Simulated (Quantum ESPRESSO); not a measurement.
```
CELL_PARAMETERS angstrom
      0.00000     4.14481     4.14481
      4.14481     0.00000     4.14481
      4.14481     4.14481     0.00000
ATOMIC_POSITIONS crystal
  K  0.25000 0.25000 0.25000
  K  0.75000 0.75000 0.75000
  Li 0.50000 0.50000 0.50000
  Sc 0.00000 0.00000 0.00000
  F  0.24559 0.24559 0.75441
  F  0.75441 0.75441 0.24559
  F  0.75441 0.24559 0.24559
  F  0.24559 0.75441 0.75441
  F  0.24559 0.75441 0.24559
  F  0.75441 0.24559 0.75441
```
The cell comes from the Materials Project (a computed structure). It is K2LiScF6 in Fm-3m; whether this form has been observed was not checked. Stability against distortions was not tested. The run has no spin polarisation.

With PBE (a modified build of Quantum ESPRESSO; gradients by PAW reconstruction on its ground state; JTH PAW datasets, 22.5 Ha):

| quantity | PBE |
|---|---|
| Vzz F (a.u.) | 0.301 |

Cores are frozen. Against all-electron runs on small test molecules, this scheme's |Vzz| missed by −6 to +4 % (−29 % in KF) on F. Static lattice: thermal averaging is not included.

Question: What does the LDA, on its own JTH datasets and the same geometry, give?

Answer: 
```tsv
quantity	LDA	LDA − PBE
Vzz F (a.u.)	0.284	-0.017
```

As single numbers, gradients under 0.02 a.u. lie near what cutoff and mesh leave (some 0.003 a.u. in our sweeps).
